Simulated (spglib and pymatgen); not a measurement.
TcBr₄ in Pbca

Space group Pbca (No. 61); a = 6.4155 Å, b = 12.6216 Å, c = 15.2165 Å, α = β = γ = 90.00°

| atom | site | symmetry | x | y | z |
|---|---|---|---|---|---|
| Tc | 8c | 1 | 0.0988 | 0.1298 | 0.1800 |
| Br | 8c | 1 | 0.2729 | 0.0165 | 0.3073 |
| Br | 8c | 1 | 0.2468 | 0.0117 | 0.0727 |
| Br | 8c | 1 | 0.4516 | 0.2473 | 0.4277 |
| Br | 8c | 1 | 0.4246 | 0.2429 | 0.1932 |

**Question.** Expand the sites to the full conventional cell.

**Answer.** 40 atoms, in fractional coordinates:

```csv
atom,x,y,z
Tc,0.0988,0.1298,0.1800
Tc,0.0988,0.3702,0.6800
Tc,0.4012,0.6298,0.1800
Tc,0.4012,0.8702,0.6800
Tc,0.5988,0.1298,0.3200
Tc,0.5988,0.3702,0.8200
Tc,0.9012,0.6298,0.3200
Tc,0.9012,0.8702,0.8200
Br,0.2271,0.5165,0.3073
Br,0.2271,0.9835,0.8073
Br,0.2729,0.0165,0.3073
Br,0.2729,0.4835,0.8073
Br,0.7271,0.5165,0.1927
Br,0.7271,0.9835,0.6927
Br,0.7729,0.0165,0.1927
Br,0.7729,0.4835,0.6927
Br,0.2468,0.0117,0.0727
Br,0.2468,0.4883,0.5727
Br,0.2532,0.5117,0.0727
Br,0.2532,0.9883,0.5727
Br,0.7468,0.0117,0.4273
Br,0.7468,0.4883,0.9273
Br,0.7532,0.5117,0.4273
Br,0.7532,0.9883,0.9273
Br,0.0484,0.7473,0.4277
Br,0.0484,0.7527,0.9277
Br,0.4516,0.2473,0.4277
Br,0.4516,0.2527,0.9277
Br,0.5484,0.7473,0.0723
Br,0.5484,0.7527,0.5723
Br,0.9516,0.2473,0.0723
Br,0.9516,0.2527,0.5723
Br,0.0754,0.7429,0.1932
Br,0.0754,0.7571,0.6932
Br,0.4246,0.2429,0.1932
Br,0.4246,0.2571,0.6932
Br,0.5754,0.7429,0.3068
Br,0.5754,0.7571,0.8068
Br,0.9246,0.2429,0.3068
Br,0.9246,0.2571,0.8068
```

The structure is the DFT-relaxed one (GGA, GGA+U or r2SCAN) of Materials Project entry mp-570480. Analysis: spglib and pymatgen, 0.01 Å.
